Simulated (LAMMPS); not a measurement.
Size series of Ni (fcc), shape Marks decahedron: energies at 0 K of the shapes as cut and relaxed, without annealing.

All values are model results, not measurements: classical MD, pair style eam, the elements' _smf7.eam files (smf7); code LAMMPS.

```json
[
 {"atoms": "100", "energy above bulk": "0.627 eV/atom"},
 {"atoms": "247", "energy above bulk": "0.446 eV/atom"},
 {"atoms": "383", "energy above bulk": "0.389 eV/atom"},
 {"atoms": "695", "energy above bulk": "0.314 eV/atom"},
 {"atoms": "1493", "energy above bulk": "0.243 eV/atom"}
]
```
